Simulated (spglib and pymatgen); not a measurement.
```yaml
crystal:
  lattice:
    - [3.78335, 0.00000, 0.00000]
    - [0.00000, 2.27842, 3.01017]
    - [0.00000, -2.27842, 3.01017]
  atoms:
    - { symbol: Sm, position: [0.00000, 0.99167, 0.99167] }
    - { symbol: Fe, position: [0.50000, 0.39188, 0.39188] }
    - { symbol: C, position: [0.50000, 0.54673, 0.85471] }
    - { symbol: C, position: [0.50000, 0.85471, 0.54673] }
```

**Question.** Write the same structure as an XYZ file.

**Answer.** 
```xyz
4
Lattice="3.7833 0.0000 0.0000 0.0000 2.2784 3.0102 0.0000 -2.2784 3.0102" Properties=species:S:1:pos:R:3 pbc="T T T"
Sm     0.0000     0.0000     5.9702
Fe     1.8917     0.0000     2.3592
C      1.8917    -0.7017     4.2186
C      1.8917     0.7017     4.2186
```

Coordinates from mp-999178 of the Materials Project (computed, not measured). (spglib and pymatgen; tolerance 0.01 Å.)
